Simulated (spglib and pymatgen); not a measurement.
Space group Cmcm (No. 63); a = 4.3242 Å, b = 10.8147 Å, c = 4.0409 Å, α = β = γ = 90.00°

| atom | site | symmetry | x | y | z |
|---|---|---|---|---|---|
| Dy | 4c | m2m | 0.0000 | 0.1389 | 0.7500 |
| Ga | 4c | m2m | 0.0000 | 0.5750 | 0.2500 |

Q: List the strongest reflections for Cu Kα radiation (λ = 1.54184 Å).

A: Simulated powder pattern, Cu Kα, λ = 1.54184 Å (kinematic, ideal powder, no thermal factors, no anomalous dispersion; the 30 strongest lines at most, above 1 %, up to 2θ = 90°):

```json
[
 {"2θ (°)": "22.14", "d (Å)": "4.015", "I/Imax (%)": "6.7", "hkl": "(110)"},
 {"2θ (°)": "27.56", "d (Å)": "3.237", "I/Imax (%)": "28", "hkl": "(021)"},
 {"2θ (°)": "31.41", "d (Å)": "2.848", "I/Imax (%)": "100", "hkl": "(111)"},
 {"2θ (°)": "32.33", "d (Å)": "2.769", "I/Imax (%)": "43", "hkl": "(130)"},
 {"2θ (°)": "33.13", "d (Å)": "2.704", "I/Imax (%)": "27", "hkl": "(040)"},
 {"2θ (°)": "39.45", "d (Å)": "2.284", "I/Imax (%)": "52", "hkl": "(131)"},
 {"2θ (°)": "40.13", "d (Å)": "2.247", "I/Imax (%)": "16", "hkl": "(041)"},
 {"2θ (°)": "41.78", "d (Å)": "2.162", "I/Imax (%)": "26", "hkl": "(200)"},
 {"2θ (°)": "44.86", "d (Å)": "2.020", "I/Imax (%)": "21", "hkl": "(002)"},
 {"2θ (°)": "50.78", "d (Å)": "1.798", "I/Imax (%)": "11", "hkl": "(221)"},
 {"2θ (°)": "52.44", "d (Å)": "1.745", "I/Imax (%)": "9.9", "hkl": "(151)"},
 {"2θ (°)": "54.33", "d (Å)": "1.689", "I/Imax (%)": "13", "hkl": "(240)"},
 {"2θ (°)": "55.85", "d (Å)": "1.646", "I/Imax (%)": "11", "hkl": "(061)"},
 {"2θ (°)": "56.37", "d (Å)": "1.632", "I/Imax (%)": "18", "hkl": "(132)"},
 {"2θ (°)": "56.89", "d (Å)": "1.618", "I/Imax (%)": "12", "hkl": "(042)"},
 {"2θ (°)": "59.31", "d (Å)": "1.558", "I/Imax (%)": "10", "hkl": "(241)"},
 {"2θ (°)": "62.96", "d (Å)": "1.476", "I/Imax (%)": "15", "hkl": "(202)"},
 {"2θ (°)": "63.99", "d (Å)": "1.455", "I/Imax (%)": "14", "hkl": "(170)"},
 {"2θ (°)": "69.82", "d (Å)": "1.347", "I/Imax (%)": "10.0", "hkl": "(311)"},
 {"2θ (°)": "70.34", "d (Å)": "1.338", "I/Imax (%)": "4.6", "hkl": "(330)"},
 {"2θ (°)": "72.12", "d (Å)": "1.310", "I/Imax (%)": "9.8", "hkl": "(261)"},
 {"2θ (°)": "73.03", "d (Å)": "1.296", "I/Imax (%)": "11", "hkl": "(242)"},
 {"2θ (°)": "73.93", "d (Å)": "1.282", "I/Imax (%)": "3.7", "hkl": "(081)"},
 {"2θ (°)": "74.27", "d (Å)": "1.277", "I/Imax (%)": "8.4", "hkl": "(113)"},
 {"2θ (°)": "74.71", "d (Å)": "1.270", "I/Imax (%)": "7.6", "hkl": "(331)"},
 {"2θ (°)": "79.06", "d (Å)": "1.211", "I/Imax (%)": "6.6", "hkl": "(133)"},
 {"2θ (°)": "81.53", "d (Å)": "1.181", "I/Imax (%)": "14", "hkl": "(172)"},
 {"2θ (°)": "84.20", "d (Å)": "1.150", "I/Imax (%)": "2.7", "hkl": "(351)"},
 {"2θ (°)": "87.41", "d (Å)": "1.116", "I/Imax (%)": "5.3", "hkl": "(332)"},
 {"2θ (°)": "88.71", "d (Å)": "1.103", "I/Imax (%)": "4.7", "hkl": "(281)"}
]
```

The structure is the DFT-relaxed one (GGA, GGA+U or r2SCAN) of Materials Project entry mp-30604. (spglib and pymatgen; tolerance 0.01 Å.)
